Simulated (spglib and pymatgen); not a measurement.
This cell was written in a non-standard basis with a shifted origin.

```cif
data_H4F4Hg4O4
_chemical_formula_sum 'F4 H4 Hg4 O4'
_space_group_name_H-M_alt 'P 1'
_space_group_IT_number 1
_cell_length_a 8.62798
_cell_length_b 5.01320
_cell_length_c 10.63485
_cell_angle_alpha 61.875
_cell_angle_beta 74.722
_cell_angle_gamma 125.524
loop_
_space_group_symop_operation_xyz
  'x, y, z'
loop_
_atom_site_label
_atom_site_type_symbol
_atom_site_fract_x
_atom_site_fract_y
_atom_site_fract_z
_atom_site_occupancy
F1 F 0.46883 0.92861 0.40757 1
F2 F 0.71847 0.48253 0.90757 1
F3 F 0.43513 0.11157 0.69091 1
F4 F 0.18549 0.16621 0.19091 1
H1 H 0.83052 0.44788 0.79502 1
H2 H 0.07344 0.68236 0.30346 1
H3 H 0.32208 0.14522 0.80346 1
H4 H 0.58188 0.41346 0.29502 1
Hg1 Hg 0.32640 0.54582 0.29904 1
Hg2 Hg 0.82600 0.04708 0.29944 1
Hg3 Hg 0.07796 0.29944 0.79904 1
Hg4 Hg 0.57756 0.79658 0.79944 1
O1 O 0.91776 0.44596 0.70849 1
O2 O 0.98620 0.33290 0.38999 1
O3 O 0.23626 0.14856 0.88999 1
O4 O 0.66770 0.76150 0.20849 1
```

**Question.** Find the space group, the conventional cell and the occupied Wyckoff positions.

**Answer.** Orthorhombic, point group 222, Pearson symbol oP16; the primitive cell holds 16 atoms. Sites, in one of the equivalent choices of origin:

Space group P2₁2₁2₁ (No. 19); a = 5.013 Å, b = 6.218 Å, c = 7.022 Å, α = β = γ = 90.00°

```csv
atom,site,symmetry,x,y,z
Hg,4a,1,0.2510,0.5002,0.1242
H,4a,1,0.3571,0.0042,0.1243
O,4a,1,0.5328,0.0907,0.1250
F,4a,1,0.0979,0.8917,0.1248
```

The structure is the DFT-relaxed one (GGA, GGA+U or r2SCAN) of Materials Project entry mp-23844. Analysis: spglib and pymatgen, 0.01 Å.
